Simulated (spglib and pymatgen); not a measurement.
An unreduced description of a crystal follows.

```yaml
crystal:
  lattice:
    - [6.47109, -5.10089, -2.55401]
    - [-8.28489, 1.43379, 5.28234]
    - [-8.95342, -0.45924, 2.29352]
  atoms:
    - { symbol: H, position: [0.04113, 0.26968, 0.32151] }
    - { symbol: H, position: [0.82729, 0.05584, 0.82151] }
    - { symbol: H, position: [0.67037, 0.39892, 0.97843] }
    - { symbol: H, position: [0.88421, 0.61276, 0.47843] }
    - { symbol: Li, position: [0.49331, 0.22186, 0.79815] }
    - { symbol: Li, position: [0.28967, 0.51822, 0.00179] }
    - { symbol: Li, position: [0.56347, 0.79202, 0.60224] }
    - { symbol: Li, position: [0.21819, 0.44674, 0.50179] }
    - { symbol: Li, position: [0.42183, 0.15038, 0.29815] }
    - { symbol: Li, position: [0.96801, 0.69656, 0.19770] }
    - { symbol: Li, position: [0.14803, 0.87658, 0.69770] }
    - { symbol: Li, position: [0.74349, 0.97204, 0.10224] }
    - { symbol: N, position: [0.28908, 0.51763, 0.25247] }
    - { symbol: N, position: [0.42242, 0.15097, 0.04747] }
    - { symbol: N, position: [0.71742, 0.94597, 0.75247] }
    - { symbol: N, position: [0.99408, 0.72263, 0.54747] }
```

**Question.** What is the symmetry of this crystal? Give space group, standard cell and sites.

**Answer.** Orthorhombic, point group mmm, Pearson symbol oP16; the primitive cell holds 16 atoms. Sites, in one of the equivalent choices of origin:

Space group Pnma (No. 62); a = 7.8392 Å, b = 3.6005 Å, c = 4.9174 Å, α = 90.00°, β = 90.00°, γ = 90.00°

| atom | site | symmetry | x | y | z |
|---|---|---|---|---|---|
| Li | 4c | .m. | 0.1018 | 0.2500 | 0.4643 |
| Li | 4c | .m. | 0.2023 | 0.2500 | 0.9100 |
| H | 4c | .m. | 0.4215 | 0.2500 | 0.3931 |
| N | 4c | .m. | 0.3525 | 0.2500 | 0.2142 |

The structure is the DFT-relaxed one (GGA, GGA+U or r2SCAN) of Materials Project entry mp-1189725. Worked out with spglib and pymatgen to 0.01 Å.
